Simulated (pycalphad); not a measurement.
An equivalent pycalphad script:

```python
from pycalphad import Database, equilibrium, calculate, variables as v
import numpy as np
db = Database('COST507.tdb')
comps = ['CU', 'AL', 'VA']
phases = ['ALCU_DELTA', 'ALCU_EPSILON', 'ALCU_ETA', 'ALCU_PRIME', 'ALCU_THETA', 'ALCU_ZETA', 'BCC_A2', 'FCC_A1', 'GAMMA_D83', 'GAMMA_H', 'LIQUID']
eq = equilibrium(db, comps, phases, {v.X('AL'): 0.84, v.T: np.arange(2050, 499, -50), v.P: 101325, v.N: 1}, output=['HM', 'SM'])
```

CALPHAD calculation (pycalphad, COST 507 light-alloy database (1999)), 1 atm. The data set is of 1999 and partly superseded. Phase fractions are per mole of atoms.

Results at three of the temperatures:

```
T = 1750.00 K, P = 101325 Pa, N = 1 mol of atoms
G = -117202 J/mol, H = 48329 J/mol, S = 94.59 J/(mol K)  (SER reference)
chemical potentials (J/mol): Cu -164831, Al -108130
phase             fraction      x(Cu)      x(Al)
LIQUID              1.0000     0.1600     0.8400
```

```
T = 1050.00 K, P = 101325 Pa, N = 1 mol of atoms
G = -56020 J/mol, H = 26849 J/mol, S = 78.92 J/(mol K)  (SER reference)
chemical potentials (J/mol): Cu -97483, Al -48122
phase             fraction      x(Cu)      x(Al)
LIQUID              1.0000     0.1600     0.8400
```

```
T = 650.00 K, P = 101325 Pa, N = 1 mol of atoms
G = -29780 J/mol, H = 1902 J/mol, S = 48.74 J/(mol K)  (SER reference)
chemical potentials (J/mol): Cu -68518, Al -22401
phase             fraction      x(Cu)      x(Al)
FCC_A1              0.5211     0.0050     0.9950
ALCU_THETA          0.4789     0.3287     0.6713
```

Changes of the phase set, refined by bisection:

```tsv
T (K)	phases above	phases below
832.1	liquid	fcc + liquid
820.8	fcc + liquid	ALCU_THETA + fcc
```

Database names, with the compositions (at.%) that they take in these runs: ALCU_THETA: Al 67 Cu 32. FCC_A1 is fcc.
